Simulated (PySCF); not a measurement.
A run for PySCF: R-HF/3-21G on FIMg (SMILES [F][Mg][I]), a point of a bond scan (R = 4.431 Å).

```python
from pyscf import gto, scf, dft, mp
from pyscf.data.elements import chemcore

mol = gto.M(
    atom='''
    Mg   -0.00000000   -0.00000000   -1.60062692
    F    -0.00000000   -0.00000000   -3.35143998
    I     0.00000000    0.00000000    2.83062763
    ''',
    basis='3-21g',
    charge=0, spin=0, verbose=3, max_memory=1800)
mf = scf.RHF(mol)
mf.conv_tol = 1e-8
mf.max_cycle = 100
mf.kernel()
if not mf.converged:
    mf = mf.newton().run(mf.mo_coeff, mf.mo_occ)
```

The log:

```
converged SCF energy = -7184.70057282201
```

Self-consistency was reached.

Cost: very roughly 0.6 core-seconds.
